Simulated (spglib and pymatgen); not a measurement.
**HgPb4 in R-3m**

```cif
data_Hg3Pb12
_chemical_formula_sum 'Hg3 Pb12'
_space_group_name_H-M_alt 'R-3m :H'
_space_group_IT_number 166
_space_group_name_Hall '-R 3 2"'
_cell_length_a 3.53369
_cell_length_b 3.53369
_cell_length_c 41.73380
_cell_angle_alpha 90.000
_cell_angle_beta 90.000
_cell_angle_gamma 120.000
loop_
_atom_site_label
_atom_site_type_symbol
_atom_site_symmetry_multiplicity
_atom_site_Wyckoff_symbol
_atom_site_fract_x
_atom_site_fract_y
_atom_site_fract_z
_atom_site_occupancy
Hg1 Hg 3 a 0.00000 0.00000 0.00000 1
Pb1 Pb 6 c 0.00000 0.00000 0.39688 1
Pb2 Pb 6 c 0.00000 0.00000 0.20084 1
```

Problem. Decompose the zone-centre vibrations into irreducible representations and say which are IR or Raman active.

Solution. Point group -3m, 5 atoms in the primitive cell, 15 modes. Γ = 2A1g + 2Eg + 3A2u + 3Eu. Acoustic: A2u + Eu. IR active: 2A2u + 2Eu. Raman active: 2A1g + 2Eg. Silent: none. (Labels as in phonopy's character tables, standard setting.)

Problem. State what symmetry allows for the dielectric, piezoelectric and elastic tensors.

Solution. 
| Item | Value |
|---|---|
| Point group | -3m |
| Centre of inversion | yes |
| Chiral (Sohncke) group | no |
| Spontaneous polarisation | forbidden |
| Dielectric tensor | 2 independent; non-zero ε11, ε22, ε33 |
| Piezoelectric tensor | all zero |
| Elastic tensor | 6 independent; non-zero C11, C12, C13, C14, C22, C23, C24, C33, C44, C55, C56, C66 |

(Cartesian frame: a along x, b in the xy plane; Voigt indices.)

Structure: Materials Project mp-1224108, relaxed with DFT. Worked out with spglib and pymatgen to 0.01 Å.
